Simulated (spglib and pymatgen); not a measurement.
## MnGe2Pd3 in Pnma

Space group Pnma (No. 62); a = 6.957 Å, b = 3.196 Å, c = 16.601 Å, α = 90.00°, β = 90.00°, γ = 90.00°

```tsv
atom	site	symmetry	x	y	z
Mn	4c	.m.	0.0145	0.7500	0.2890
Ge	4c	.m.	0.2450	0.7500	0.4505
Ge	4c	.m.	0.2016	0.2500	0.1849
Pd	4c	.m.	0.4656	0.2500	0.0756
Pd	4c	.m.	0.3301	0.2500	0.3307
Pd	4c	.m.	0.1025	0.7500	0.0653
```

The cell is strained by -2 % along [100]; perpendicular directions and fractional coordinates are kept.

Q: Which space group has the crystal after this change?

A: Orthorhombic, point group mmm (order 8, from 8), Pearson symbol oP24. Sites in one of the equivalent settings:

Space group Pnma (No. 62); a = 6.8174 Å, b = 3.1964 Å, c = 16.6013 Å, α = β = γ = 90.00°

```json
[
 {"atom": "Mn", "site": "4c", "symmetry": ".m.", "x": "0.0145", "y": "0.7500", "z": "0.2890"},
 {"atom": "Ge", "site": "4c", "symmetry": ".m.", "x": "0.2450", "y": "0.7500", "z": "0.4505"},
 {"atom": "Ge", "site": "4c", "symmetry": ".m.", "x": "0.2016", "y": "0.2500", "z": "0.1849"},
 {"atom": "Pd", "site": "4c", "symmetry": ".m.", "x": "0.4656", "y": "0.2500", "z": "0.0756"},
 {"atom": "Pd", "site": "4c", "symmetry": ".m.", "x": "0.3301", "y": "0.2500", "z": "0.3307"},
 {"atom": "Pd", "site": "4c", "symmetry": ".m.", "x": "0.1025", "y": "0.7500", "z": "0.0653"}
]
```

Coordinates from mp-1192666 of the Materials Project (computed, not measured). Analysis: spglib and pymatgen, 0.01 Å.
